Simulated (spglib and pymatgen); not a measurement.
Space group Cmmm (No. 65); a = 4.148 Å, b = 21.646 Å, c = 4.298 Å, α = 90.00°, β = 90.00°, γ = 90.00°

```json
[
 {"atom": "Li", "site": "2a", "symmetry": "mmm", "x": "0.0000", "y": "0.0000", "z": "0.0000"},
 {"atom": "Pr", "site": "4i", "symmetry": "m2m", "x": "0.0000", "y": "0.1664", "z": "0.0000"},
 {"atom": "Ge", "site": "4j", "symmetry": "m2m", "x": "0.5000", "y": "0.2128", "z": "0.5000"},
 {"atom": "Ge", "site": "4i", "symmetry": "m2m", "x": "0.0000", "y": "0.4388", "z": "0.0000"},
 {"atom": "Ge", "site": "4j", "symmetry": "m2m", "x": "0.5000", "y": "0.4387", "z": "0.5000"}
]
```

Question: Describe the stacking of atomic layers parallel to (110) and the surface mesh of an ideal cut.

Answer: Surface mesh 4.298 Å × 11.020 Å, angle 90.0°, area 47.36 Å². The stacking repeats (up to a lateral shift) every 4.074 Å. Layers (atoms within 0.1 Å grouped), per mesh:

```
layer  height (Å)  atoms  gap to next (Å)
-----  ----------  -----  ---------------
1            0.00     Ge             0.49
2            0.49     Pr             0.43
3            0.92     Ge             0.25
4            1.17     Li             0.25
5            1.42     Ge             0.43
6            1.85     Pr             0.49
7            2.34     Ge             0.62
8            2.96     Ge             0.50
9            3.46     Ge             0.62
```

Structure: Materials Project mp-4960, relaxed with DFT. (spglib and pymatgen; tolerance 0.01 Å.)
